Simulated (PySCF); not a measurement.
Gas-phase reaction: InCl3 + H = InCl2 + HCl

Method: PySCF energies (xtb for GFN2) plus ideal-gas RRHO corrections (1 bar). † marks an energy on the PBE0/def2-TZVP geometry and frequencies; other levels use their own. CCSD(T) freezes the core. Open shells (unrestricted): H (multiplicity 2), InCl2 (multiplicity 2); the rest are closed-shell singlets. GFN2 has no spin-polarisation term. In: scalar-relativistic def2 core potential, no spin-orbit coupling. InCl2: computed as isolated molecules; such fragments, hydroxides, amides, oligomers or adducts are transient or little studied in the gas. CCSD(T) isn't extrapolated to the basis-set limit; its ΔH°(298 K) is -58.7 kJ in def2-SVP and -70.3 kJ in def2-TZVPP. The harmonic model lacks anharmonicity and excited electronic states, which grow with temperature; levels with a mode under 35 cm⁻¹ are left out. Soft modes under 120 cm⁻¹ make the harmonic entropy rough for InCl3, InCl2.

```tsv
level	ΔE electronic, kJ	ΔH°(298 K), kJ	ΔS°(298 K), J/K	ΔG°(1000 K), kJ
CCSD(T)/def2-SVP†	-71	-59	45	-96
CCSD(T)/def2-TZVPP†	-82	-70	45	-108
GFN2-xTB	-146	-136	44	-173
M06-2X/def2-TZVP†	-80	-68	45	-106
PBE/def2-SVP	-89	-78	45	-115
PBE0/def2-QZVP†	-88	-76	45	-113
PBE0/def2-SVP†	-83	-71	45	-108
```
ΔH° is lowest at GFN2-xTB and highest at CCSD(T)/def2-SVP†. No reference value is set beside these.
